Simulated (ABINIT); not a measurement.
An input for ABINIT 10.8.3 (SiO2 (P6_422)):

```
acell 3*1.0 Angstrom
rprim 
  5.060522228394 0.000000000001 0.000000000000
  -2.530261114198 4.382540806204 0.000000000000
  0.000000000000 0.000000000000 5.541353310000
ntypat 2
znucl 14 8
natom 9
typat 1 1 1 2 2 2 2 2 2
xred 
  0.000000000000 0.500000000000 0.333333333333
  0.500000000000 0.500000000000 0.666666666667
  0.500000000000 0.000000000000 -0.000000000000
  0.582789260000 0.791394630000 0.833333333333
  0.791394630000 0.582789260000 0.500000000000
  0.791394630000 0.208605370000 0.166666666667
  0.417210740000 0.208605370000 0.833333333333
  0.208605370000 0.417210740000 0.500000000000
  0.208605370000 0.791394630000 0.166666666667
pp_dirpath "pseudos"
pseudos "Si.upf, O.upf"
ecut 36
ngkpt 3 3 2
nshiftk 1
shiftk 0 0 0
kptopt 1
chksymbreak 0
istwfk *1
occopt 1
irdwfk 1
optdriver 4
nband 413
gwcalctyp 0
ecutsigx 36
symsigma 1
nkptgw 2
kptgw 
  0.0000000000 0.0000000000 0.5000000000
  0.0000000000 0.0000000000 0.0000000000
bdgw 
  23 26
  22 27
ecuteps 5.77
irdscr 1
ppmodel 1
indata_prefix "in"
outdata_prefix "out"
tmpdata_prefix "tmp"
```

```sh
OMP_NUM_THREADS=1 mpirun -n 8 abinit run.abi > log
```

Question: Estimate wall time and host memory on 8 MPI ranks of Arm Neoverse V1, shared host.

It took 53 s; on shared hardware allow 26 s to 1.8 min. Peak host memory was 4.3 GiB.

[Paths, hosts, dates, memory and timing lines, banners, echoed tables and standing remarks are left out of the program output.]

[Logs are printed without paths, hosts, clocks, repeated set-up lines and the standing remarks that a program may print on its own settings, such as how far it seeks lower states.]

[Runs of the session that timed out or met a known fault of the program may be left out.]

[Hosts, paths, dates, database ids (printed as entryN), source tags and the programs' standing remarks are cut or masked in the printed files.]

[G0W0 gaps are taken among the corrected bands and points alone; a level outside them can change the order at an edge.]

[Where the unnamed code stands beside ABINIT at settings called matched, ABINIT's density can come from a denser mesh and the files from another edition; pairs whose starting gaps differed by over 0.03 eV were left out, so agreement reads better than it is.]
